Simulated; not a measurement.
C2H6Si, SMILES `C[C][SiH3]` (excited singlet) (charge 0, multiplicity 1). This singlet is an excited state, 0.64 eV above the relaxed triplet at the level frozen-core CCSD(T)/cc-pVTZ // B3LYP-D3(BJ)/def2-TZVP.

Computed with frozen-core CCSD(T)/cc-pVDZ // B3LYP-D3(BJ)/def2-TZVP.

Input for the program:
```yaml
crystal:
  periodic: [false, false, false]
  atoms:
    - { symbol: C, position_ang: [-1.452876, -0.075911, -0.166559] }
    - { symbol: C, position_ang: [-0.189349, -0.637793, -0.580416] }
    - { symbol: Si, position_ang: [1.407335, 0.073897, 0.073801] }
    - { symbol: H, position_ang: [-1.514795, 0.93749, 0.256901] }
    - { symbol: H, position_ang: [-1.537905, -0.774655, 0.706867] }
    - { symbol: H, position_ang: [-2.317311, -0.305734, -0.79615] }
    - { symbol: H, position_ang: [1.353526, 1.097457, 1.1614] }
    - { symbol: H, position_ang: [1.951569, 0.713899, -1.153924] }
    - { symbol: H, position_ang: [2.299808, -1.028651, 0.498079] }
basis:
  gaussian: { orbitals: cc-pVDZ }
correlation:
  method: ccsd_t
```

Output:

```
Functional definition: HF
703 factors; integrals over basis functions are off by at most 1.0e-3 eV
mean field evaluation 1: about -10012.5408 eV, gradient 2.1e1 eV
mean field evaluation 2: about -10012.5433 eV, gradient 2.1e1 eV
mean field evaluation 4: about -10014.3803 eV, gradient 2.7e0 eV
mean field evaluation 8: about -10014.4230 eV, gradient 1.8e-4 eV
mean field evaluation 16: about -10014.4209 eV, gradient 1.3e-1 eV
mean field evaluation 32: about -10010.4995 eV, gradient 7.5e0 eV
mean field -10014.42298964 eV, -368.0232568496 hartree, gradient 1.9e-6 eV, S^2 0.000000; 0 other end points of the search recorded, 0 dependent functions left out; unrestricted orbitals would lower it
7 core orbitals not correlated
reference -10014.42298964 eV, -368.0232568496 hartree; 9, 9 occupied and 60, 60 virtual orbitals, 703 factors
second order -9.67438316 eV of doubles, -0.00000000 eV of singles
cycle   1  -10.75074190 eV  change    -1.1e0 eV  update   8.6e-2
cycle   2  -11.17165074 eV  change   -4.2e-1 eV  update   3.1e-2
cycle   3  -11.23541507 eV  change   -6.4e-2 eV  update   1.5e-2
cycle   4  -11.23371780 eV  change    1.7e-3 eV  update   6.8e-3
cycle   5  -11.23318987 eV  change    5.3e-4 eV  update   2.8e-3
cycle   6  -11.23428273 eV  change   -1.1e-3 eV  update   1.4e-3
cycle   7  -11.23467586 eV  change   -3.9e-4 eV  update   6.1e-4
cycle   8  -11.23487292 eV  change   -2.0e-4 eV  update   2.8e-4
cycle   9  -11.23489589 eV  change   -2.3e-5 eV  update   1.4e-4
cycle  10  -11.23489540 eV  change    4.9e-7 eV  update   9.6e-5
cycle  11  -11.23494291 eV  change   -4.8e-5 eV  update   7.3e-5
cycle  12  -11.23492555 eV  change    1.7e-5 eV  update   4.5e-5
cycle  13  -11.23490827 eV  change    1.7e-5 eV  update   2.0e-5
cycle  14  -11.23488986 eV  change    1.8e-5 eV  update   7.5e-6
perturbative correction -0.33551204 eV, -0.0123298400 hartree
Total energy: -10025.99339154 eV, -368.4484612767 hartree
```
